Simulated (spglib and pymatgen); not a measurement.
Space group Pnma (No. 62); a = 7.224 Å, b = 4.500 Å, c = 7.699 Å, α = 90.00°, β = 90.00°, γ = 90.00°

```
atom  site  symmetry       x       y       z
----  ----  --------  ------  ------  ------
Eu      4c       .m.  0.0160  0.7500  0.3115
Ga      4c       .m.  0.3370  0.2500  0.4243
Pt      4c       .m.  0.2045  0.2500  0.1027
```

Question: Expand the sites to the full conventional cell.

Answer: 12 atoms, in fractional coordinates:

```
atom       x       y       z
----  ------  ------  ------
Eu    0.0160  0.7500  0.3115
Eu    0.4840  0.2500  0.8115
Eu    0.5160  0.7500  0.1885
Eu    0.9840  0.2500  0.6885
Ga    0.1630  0.7500  0.9243
Ga    0.3370  0.2500  0.4243
Ga    0.6630  0.7500  0.5757
Ga    0.8370  0.2500  0.0757
Pt    0.2045  0.2500  0.1027
Pt    0.2955  0.7500  0.6027
Pt    0.7045  0.2500  0.3973
Pt    0.7955  0.7500  0.8973
```

Coordinates from mp-1102975 of the Materials Project (computed, not measured). By spglib and pymatgen, symprec 0.01 Å.
